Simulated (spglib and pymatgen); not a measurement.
Simulated powder pattern, Cu Kα, λ = 1.54184 Å (kinematic, ideal powder, no thermal factors, no anomalous dispersion; the 14 strongest lines at most, above 1 %, up to 2θ = 90°):

| 2θ (°) | I/Imax (%) |
|---|---|
| 20.18 | 6.9 |
| 21.65 | 18 |
| 24.64 | 100 |
| 34.19 | 15 |
| 41.63 | 39 |
| 50.51 | 19 |
| 55.71 | 30 |
| 56.84 | 3.3 |
| 58.23 | 10 |
| 63.60 | 7.4 |
| 64.77 | 13 |
| 72.02 | 5.5 |
| 75.14 | 4.5 |
| 81.72 | 6.9 |

Pick the candidate that matches the pattern.
A) NaMgF3, Pm-3m (No. 221), a = b = c = 3.9508 Å, α = β = γ = 90.00°
B) MgCr2O4, Fd-3m, origin choice 1 (No. 227), a = b = c = 8.3602 Å, α = β = γ = 90.00°
C) KMgF3, Pm-3m (No. 221), a = b = c = 3.9785 Å, α = β = γ = 90.00°
D) MgCrF6, R-3, hexagonal axes (No. 148), a = b = 4.9860 Å, c = 13.2040 Å, α = β = 90.00°, γ = 120.00°

D, MgCrF6, R-3, hexagonal axes (No. 148), a = b = 4.9860 Å, c = 13.2040 Å, α = β = 90.00°, γ = 120.00°

Other candidates: MgCr2O4, DFT-relaxed, Materials Project mp-19202; NaMgF3, DFT-relaxed, Materials Project mp-560399; KMgF3, DFT-relaxed, Materials Project mp-3448.

Structure: Materials Project mp-554955, relaxed with DFT. (spglib and pymatgen; tolerance 0.01 Å.)
